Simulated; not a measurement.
**Uncharged defects in TiSi2 (Fddd)**

Each row is a formation energy against the perfect crystal and the reservoirs in brackets; V_X is an empty X site, X_Y an X atom on a Y site, X_i an atom off the sites. Values in eV.

Plane-wave PAW calculations with the program, its default PAW set, cutoff 420 eV, 500 eV for r2SCAN. The structures are at rest with PBE, within the held lattices; other levels are single points on them. Neutral cells; Fermi-Dirac smearing of at most 0.10 eV in the solids, energies taken to zero width. The lattices are those relaxed with PBE, so at other levels the solids can be strained, which adds to the spread. Larger cells are relaxed from a start prepared with the learned potential CHGNet, on a coarser mesh till forces fall under 0.03 eV/Å, which some starts already meet. A dispersion term (D3(BJ), or D4 for r2SCAN) was computed beside these levels and is taken off wherever the name lacks it. The PAW files were made for PBE and serve at the other functionals too. Space groups of crystals are read within 0.01 Å. No zero-point or thermal terms. Cells are local rest points, mostly with their start's symmetry. No correction for cell size. Mesh and cell size may move defect energies by 0.1 eV or more. The value holds for the reservoirs listed; other chemical potentials shift it. For some rows a cell is symmetric and got no random move, so less symmetric positions weren't tried.

| system | PBE | r2SCAN |
|---|---|---|
| V_Ti (96 sites; V_Ti amid 10 Si; Ti (hcp)); TiSi2: no spin | 3.81 | 4.08 |
| B_i (48 sites; B_i amid 4 Si and 4 Ti; B (R-3m)); TiSi2: no spin | 0.76 | 0.66 |
| Nb_Ti (96 sites; Ti (hcp); Nb (bcc)); TiSi2: no spin | -0.04 | -0.10 |
| V_Si (96 sites; V_Si amid 2 Si and 5 Ti; Si (diamond)); TiSi2: no spin | 2.47 | … |

### Question
What belongs in the gaps?

### Answer

- V_Si (96 sites; V_Si amid 2 Si and 5 Ti; Si (diamond)); TiSi2: no spin, r2SCAN: 2.43
